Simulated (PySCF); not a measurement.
B(AsH2)(H)(OMe) (CH6AsBO), SMILES [AsH2]BOC.

The structure is a stationary point at B3LYP-D3(BJ)/def2-SVP. This is a generated structure with no PubChem entry under its InChIKey; it may be hypothetical. One conformer was computed; it need not be the lowest.

Two levels are set side by side: TDDFT-PBE/def2-SVPD (PySCF) and TDDFT-LC-ωPBE/def2-SVPD (PySCF). Vertical, same geometry. The lowest singlet is HOMO→LUMO 97 % with PBE and HOMO→LUMO 72 %, HOMO−1→LUMO 15 % with the other functional; states are paired by order. Differences are taken from unrounded values.

```csv
quantity,TDDFT-LC-ωPBE
lowest singlet excitation (eV),5.53
lowest triplet excitation (TDA) (eV),4.69
first bright state (f over 0.05) (eV),6.81
its oscillator strength,0.07
```

Question: What does TDDFT-PBE give, and how far is it from TDDFT-LC-ωPBE? (Estimate from the structure and the level; the computed values follow.)

Answer: 
```
quantity                               TDDFT-PBE  TDDFT-PBE minus TDDFT-LC-ωPBE
-------------------------------------  ---------  -----------------------------
lowest singlet excitation (eV)              4.78                          -0.75
lowest triplet excitation (TDA) (eV)        4.03                          -0.66
first bright state (f over 0.05) (eV)       6.27                          -0.53
its oscillator strength                     0.11                           0.04
```

Functionals without exact exchange tend to place singlet excitations lower, as here. Differences between two approximate levels are no errors against the true value.

Rough cost on one machine, each run with all the roots and properties that it gave: TDDFT-LC-ωPBE against TDDFT-PBE about 5 times.
